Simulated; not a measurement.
Job for Al(F)(H)(OAc) (C2H4AlFO2), SMILES CC(=O)[O][AlH][F], PBE0-D3(BJ)/def2-SVP.

Input for the program:
```yaml
crystal:
  periodic: [false, false, false]
  atoms:
    - {symbol: Al, position_ang: [-0.91974857, 1.29104304, 0.11993260]}
    - {symbol: F, position_ang: [-1.08463811, 1.83390726, 1.66305515]}
    - {symbol: H, position_ang: [-1.60759164, 1.97882470, -1.01132355]}
    - {symbol: O, position_ang: [0.00439988, -0.05553042, -0.19249825]}
    - {symbol: C, position_ang: [0.85253364, -1.02206112, -0.57923088]}
    - {symbol: C, position_ang: [0.43037326, -2.39053794, -0.12018919]}
    - {symbol: O, position_ang: [1.82979961, -0.77495724, -1.21996506]}
    - {symbol: H, position_ang: [1.17163357, -3.12586798, -0.41869330]}
    - {symbol: H, position_ang: [-0.53380600, -2.63488250, -0.56248361]}
    - {symbol: H, position_ang: [0.31720130, -2.38730370, 0.96210747]}
basis:
  gaussian:
    orbitals: def2-SVP
hamiltonian:
  xc: pbe0
  dispersion: d3bj
relax: {f_tol: 0.002, max_steps: 200}
```

Output:

```
WARN dft: RAYON_NUM_THREADS=1 ignored (pool sized by the plan → 1); use --threads N
Functional definition: PBE0
integrals: 0.06 GiB planned
1134 factors; integrals over basis functions are off by at most 3.8e-4 eV
mean field: 0.46 GiB planned
mean field evaluation 1: about -15520.7988 eV, gradient 6.7e1 eV
mean field evaluation 2: about -15512.8103 eV, gradient 9.6e1 eV
mean field evaluation 4: about -15528.9981 eV, gradient 4.7e0 eV
mean field evaluation 8: about -15529.0738 eV, gradient 2.7e-1 eV
mean field evaluation 16: about -15529.0739 eV, gradient 9.5e-6 eV
mean field -15529.07393002 eV, -570.6829409439 hartree, gradient 9.4e-6 eV, S^2 0.000000; 0 other end points of the search recorded, 0 dependent functions left out
the calculation of the forces begins
reference -15529.07396197 eV, -570.6829421179 hartree; 27, 27 occupied and 81, 81 virtual orbitals, 1134 factors
relax step   1: F+E_penalty+E_count = -15529.22543160 eV  Δ(F+E_penalty+E_count) = +0.000e0 eV  max|allowed force component| = 9.892e-1 eV/Å  Δτ_max = 0.0000 Å  (28 SCF iters, accepted)
these checks for a lower state are left out or cut short: starts, cluster_reference, orbital_swaps, neighbouring_geometries, increment
integrals: 0.06 GiB planned
1134 factors; integrals over basis functions are off by at most 4.1e-4 eV
mean field: 0.45 GiB planned
mean field -15529.13425752 eV, -570.6851579386 hartree, gradient 1.5e-5 eV, S^2 0.000000; 0 other end points of the search recorded, 0 dependent functions left out
the calculation of the forces begins
[...]
integrals: 0.06 GiB planned
1134 factors; integrals over basis functions are off by at most 3.8e-4 eV
mean field: 0.46 GiB planned
mean field -15529.67169298 eV, -570.7049083275 hartree, gradient 1.4e-5 eV, S^2 0.000000; 0 other end points of the search recorded, 0 dependent functions left out
the calculation of the forces begins
reference -15529.67172692 eV, -570.7049095747 hartree; 27, 27 occupied and 81, 81 virtual orbitals, 1134 factors
relax step  12: F+E_penalty+E_count = -15529.82395205 eV  Δ(F+E_penalty+E_count) = -2.288e-1 eV  max|allowed force component| = 9.315e-1 eV/Å  Δτ_max = 0.1956 Å  (31 SCF iters, accepted)
these checks for a lower state are left out or cut short: starts, cluster_reference, orbital_swaps, neighbouring_geometries, increment
integrals: 0.06 GiB planned
1134 factors; integrals over basis functions are off by at most 3.8e-4 eV
mean field: 0.46 GiB planned
mean field evaluation 96: about -15529.9446 eV, gradient 4.1e-1 eV
mean field -15529.98219266 eV, -570.7163189801 hartree, gradient 1.2e-5 eV, S^2 0.000000; 0 other end points of the search recorded, 0 dependent functions left out
the calculation of the forces begins
reference -15529.98222651 eV, -570.7163202243 hartree; 27, 27 occupied and 81, 81 virtual orbitals, 1134 factors
relax step  13: F+E_penalty+E_count = -15530.13219363 eV  Δ(F+E_penalty+E_count) = -3.082e-1 eV  max|allowed force component| = 1.283e0 eV/Å  Δτ_max = 0.1931 Å  (31 SCF iters, accepted)
these checks for a lower state are left out or cut short: starts, cluster_reference, orbital_swaps, neighbouring_geometries, increment
integrals: 0.06 GiB planned
1134 factors; integrals over basis functions are off by at most 4.2e-4 eV
mean field: 0.46 GiB planned
mean field -15530.05377478 eV, -570.7189495747 hartree, gradient 1.2e-5 eV, S^2 0.000000; 0 other end points of the search recorded, 0 dependent functions left out
the calculation of the forces begins
reference -15530.05380857 eV, -570.7189508164 hartree; 27, 27 occupied and 81, 81 virtual orbitals, 1134 factors
relax step  14: F+E_penalty+E_count = -15530.20584668 eV  Δ(F+E_penalty+E_count) = -7.365e-2 eV  max|allowed force component| = 1.657e0 eV/Å  Δτ_max = 0.1999 Å  (36 SCF iters, accepted)
these checks for a lower state are left out or cut short: starts, cluster_reference, orbital_swaps, neighbouring_geometries, increment
integrals: 0.06 GiB planned
1134 factors; integrals over basis functions are off by at most 4.0e-4 eV
mean field: 0.46 GiB planned
mean field -15530.19157395 eV, -570.7240136009 hartree, gradient 2.5e-5 eV, S^2 0.000000; 0 other end points of the search recorded, 0 dependent functions left out
the calculation of the forces begins
reference -15530.19160788 eV, -570.7240148476 hartree; 27, 27 occupied and 81, 81 virtual orbitals, 1134 factors
relax step  15: F+E_penalty+E_count = -15530.34277957 eV  Δ(F+E_penalty+E_count) = -1.369e-1 eV  max|allowed force component| = 2.516e-1 eV/Å  Δτ_max = 0.0914 Å  (30 SCF iters, accepted)
these checks for a lower state are left out or cut short: starts, cluster_reference, orbital_swaps, neighbouring_geometries, increment
integrals: 0.06 GiB planned
1134 factors; integrals over basis functions are off by at most 4.0e-4 eV
mean field: 0.46 GiB planned
mean field -15530.20180540 eV, -570.7243895995 hartree, gradient 1.0e-5 eV, S^2 0.000000; 0 other end points of the search recorded, 0 dependent functions left out
the calculation of the forces begins
reference -15530.20183929 eV, -570.7243908450 hartree; 27, 27 occupied and 81, 81 virtual orbitals, 1134 factors
relax step  16: F+E_penalty+E_count = -15530.35345883 eV  Δ(F+E_penalty+E_count) = -1.068e-2 eV  max|allowed force component| = 8.337e-2 eV/Å  Δτ_max = 0.0363 Å  (30 SCF iters, accepted)
these checks for a lower state are left out or cut short: starts, cluster_reference, orbital_swaps, neighbouring_geometries, increment
integrals: 0.06 GiB planned
1134 factors; integrals over basis functions are off by at most 4.1e-4 eV
mean field: 0.46 GiB planned
mean field evaluation 128: about -15530.2031 eV, gradient 1.9e-4 eV
mean field -15530.20308584 eV, -570.7244366548 hartree, gradient 1.0e-5 eV, S^2 0.000000; 0 other end points of the search recorded, 0 dependent functions left out
the calculation of the forces begins
reference -15530.20311972 eV, -570.7244379000 hartree; 27, 27 occupied and 81, 81 virtual orbitals, 1134 factors
relax step  17: F+E_penalty+E_count = -15530.35484666 eV  Δ(F+E_penalty+E_count) = -1.388e-3 eV  max|allowed force component| = 1.277e-1 eV/Å  Δτ_max = 0.0223 Å  (30 SCF iters, accepted)
these checks for a lower state are left out or cut short: starts, cluster_reference, orbital_swaps, neighbouring_geometries, increment
integrals: 0.06 GiB planned
1134 factors; integrals over basis functions are off by at most 4.0e-4 eV
mean field: 0.46 GiB planned
mean field -15530.20353907 eV, -570.7244533106 hartree, gradient 1.3e-5 eV, S^2 0.000000; 0 other end points of the search recorded, 0 dependent functions left out
the calculation of the forces begins
reference -15530.20357296 eV, -570.7244545562 hartree; 27, 27 occupied and 81, 81 virtual orbitals, 1134 factors
relax step  18: F+E_penalty+E_count = -15530.35528715 eV  Δ(F+E_penalty+E_count) = -4.405e-4 eV  max|allowed force component| = 2.184e-2 eV/Å  Δτ_max = 0.0060 Å  (31 SCF iters, accepted)
these checks for a lower state are left out or cut short: starts, cluster_reference, orbital_swaps, neighbouring_geometries, increment
integrals: 0.06 GiB planned
1134 factors; integrals over basis functions are off by at most 4.0e-4 eV
mean field: 0.46 GiB planned
mean field -15530.20363018 eV, -570.7244566589 hartree, gradient 1.7e-5 eV, S^2 0.000000; 0 other end points of the search recorded, 0 dependent functions left out
the calculation of the forces begins
reference -15530.20366407 eV, -570.7244579046 hartree; 27, 27 occupied and 81, 81 virtual orbitals, 1134 factors
relax step  19: F+E_penalty+E_count = -15530.35535942 eV  Δ(F+E_penalty+E_count) = -7.227e-5 eV  max|allowed force component| = 6.437e-3 eV/Å  Δτ_max = 0.0042 Å  (24 SCF iters, accepted)
these checks for a lower state are left out or cut short: starts, cluster_reference, orbital_swaps, neighbouring_geometries, increment
integrals: 0.06 GiB planned
1134 factors; integrals over basis functions are off by at most 4.1e-4 eV
mean field: 0.46 GiB planned
mean field -15530.20367370 eV, -570.7244582583 hartree, gradient 1.2e-5 eV, S^2 0.000000; 0 other end points of the search recorded, 0 dependent functions left out
the calculation of the forces begins
reference -15530.20370760 eV, -570.7244595043 hartree; 27, 27 occupied and 81, 81 virtual orbitals, 1134 factors
relax step  20: F+E_penalty+E_count = -15530.35540589 eV  Δ(F+E_penalty+E_count) = -4.647e-5 eV  max|allowed force component| = 7.762e-3 eV/Å  Δτ_max = 0.0089 Å  (25 SCF iters, accepted)
these checks for a lower state are left out or cut short: starts, cluster_reference, orbital_swaps, neighbouring_geometries, increment
integrals: 0.06 GiB planned
1134 factors; integrals over basis functions are off by at most 4.1e-4 eV
mean field: 0.46 GiB planned
mean field -15530.20309667 eV, -570.7244370527 hartree, gradient 1.2e-5 eV, S^2 0.000000; 0 other end points of the search recorded, 0 dependent functions left out
the calculation of the forces begins
reference -15530.20313056 eV, -570.7244382985 hartree; 27, 27 occupied and 81, 81 virtual orbitals, 1134 factors
relax step  21: F+E_penalty+E_count = -15530.35482603 eV  Δ(F+E_penalty+E_count) = +5.799e-4 eV  max|allowed force component| = 1.284e-1 eV/Å  Δτ_max = 0.0073 Å  (25 SCF iters, rejected (line search))
these checks for a lower state are left out or cut short: starts, cluster_reference, orbital_swaps, neighbouring_geometries, increment
integrals: 0.06 GiB planned
1134 factors; integrals over basis functions are off by at most 4.1e-4 eV
mean field: 0.46 GiB planned
mean field evaluation 160: about -15530.2037 eV, gradient 9.1e-6 eV
mean field -15530.20368344 eV, -570.7244586162 hartree, gradient 9.1e-6 eV, S^2 0.000000; 0 other end points of the search recorded, 0 dependent functions left out
the calculation of the forces begins
reference -15530.20371735 eV, -570.7244598623 hartree; 27, 27 occupied and 81, 81 virtual orbitals, 1134 factors
relax step  22: F+E_penalty+E_count = -15530.35541450 eV  Δ(F+E_penalty+E_count) = -8.604e-6 eV  max|allowed force component| = 1.084e-3 eV/Å  Δτ_max = 0.0028 Å  (23 SCF iters, accepted)
these checks for a lower state are left out or cut short: starts, cluster_reference, orbital_swaps, neighbouring_geometries, increment
integrals: 0.06 GiB planned
1134 factors; integrals over basis functions are off by at most 4.1e-4 eV
mean field: 0.46 GiB planned
mean field -15530.20368375 eV, -570.7244586277 hartree, gradient 9.8e-6 eV, S^2 0.000000; 0 other end points of the search recorded, 0 dependent functions left out
the calculation of the forces begins
reference -15530.20371766 eV, -570.7244598739 hartree; 27, 27 occupied and 81, 81 virtual orbitals, 1134 factors
relax step  23: F+E_penalty+E_count = -15530.35541663 eV  Δ(F+E_penalty+E_count) = -2.130e-6 eV  max|allowed force component| = 1.570e-3 eV/Å  Δτ_max = 0.0028 Å  (23 SCF iters, accepted)
integrals: 0.06 GiB planned
1134 factors; integrals over basis functions are off by at most 4.1e-4 eV
mean field: 0.46 GiB planned
mean field -15530.20368375 eV, -570.7244586277 hartree, gradient 9.8e-6 eV, S^2 0.000000; 1 other end points of the search recorded, 0 dependent functions left out
the calculation of the forces begins
reference -15530.20371766 eV, -570.7244598739 hartree; 27, 27 occupied and 81, 81 virtual orbitals, 1134 factors
Total energy: -15530.35545054 eV, -570.7300359542 hartree
Atom 0 at    -0.482603     1.184103    -0.100372 Å, force     0.000530     0.000205     0.001570 eV/Å
Atom 1 at    -0.098430     2.037367     1.275737 Å, force    -0.000585    -0.000060    -0.000974 eV/Å
Atom 2 at    -1.227926     1.867298    -1.299213 Å, force     0.000039    -0.000221    -0.000086 eV/Å
Atom 3 at    -1.000840    -0.604570     0.304972 Å, force     0.000160    -0.000114    -0.000594 eV/Å
Atom 4 at     0.127095    -0.980038    -0.152321 Å, force    -0.000777     0.000354     0.000703 eV/Å
Atom 5 at     0.507676    -2.413740    -0.203810 Å, force    -0.000031    -0.000029    -0.000044 eV/Å
Atom 6 at     0.896650    -0.054832    -0.562756 Å, force     0.000658    -0.000173    -0.000173 eV/Å
Atom 7 at     1.517123    -2.535221    -0.609938 Å, force    -0.000167    -0.000092    -0.000264 eV/Å
Atom 8 at    -0.224063    -2.953945    -0.821956 Å, force    -0.000087    -0.000102     0.000226 eV/Å
Atom 9 at     0.445475    -2.833788     0.810367 Å, force     0.000259     0.000233    -0.000365 eV/Å
Dipole moment:     0.091104    -0.750216    -0.231058 e Å
```

The run converged.
